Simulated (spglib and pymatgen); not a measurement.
This cell was written in a non-standard basis with a shifted origin.

```
Ba2Y(CuO2)4
1.0
    1.94980   -13.75189    -3.88992
    1.94980    13.75189     3.88992
    0.00000     0.00000     3.88992
Ba Cu O Y
2 4 8 1
Cartesian
  3.06766  -1.42965  -0.38288
  1.11786   4.85607   3.50704
  1.11786  -6.85559   1.56208
  3.06766   2.74048   1.56208
  1.11786   0.68594   1.56208
  1.11786  -3.46988   1.56208
  1.11786   7.15648   5.45200
  1.11786  -3.72484  -0.38288
  1.11786   2.58013   1.56208
  3.06766   0.84629   1.56208
  1.11786  -6.60063  -0.38288
  3.06766  -3.73006   1.56208
  1.11786  -1.16341   1.56208
  3.06766   4.58983   1.56208
  3.06766  -5.16273  -0.38288
```

Question: Find the space group, the conventional cell and the occupied Wyckoff positions.

Answer: Orthorhombic, point group mmm, Pearson symbol oS30; the primitive cell holds 15 atoms. Sites, in one of the equivalent choices of origin:

Space group Cmmm (No. 65); a = 3.900 Å, b = 27.504 Å, c = 3.890 Å, α = β = γ = 90.00°

| atom | site | symmetry | x | y | z |
|---|---|---|---|---|---|
| Ba | 4j | m2m | 0.5000 | 0.1357 | 0.5000 |
| Y | 2c | mmm | 0.0000 | 0.5000 | 0.5000 |
| Cu | 4i | m2m | 0.0000 | 0.0615 | 0.0000 |
| Cu | 4i | m2m | 0.0000 | 0.2127 | 0.0000 |
| O | 4i | m2m | 0.0000 | 0.1454 | 0.0000 |
| O | 4i | m2m | 0.0000 | 0.4479 | 0.0000 |
| O | 4j | m2m | 0.5000 | 0.4477 | 0.5000 |
| O | 4i | m2m | 0.0000 | 0.2815 | 0.0000 |

The structure is the DFT-relaxed one (GGA, GGA+U or r2SCAN) of Materials Project entry mp-6790. Worked out with spglib and pymatgen to 0.01 Å.
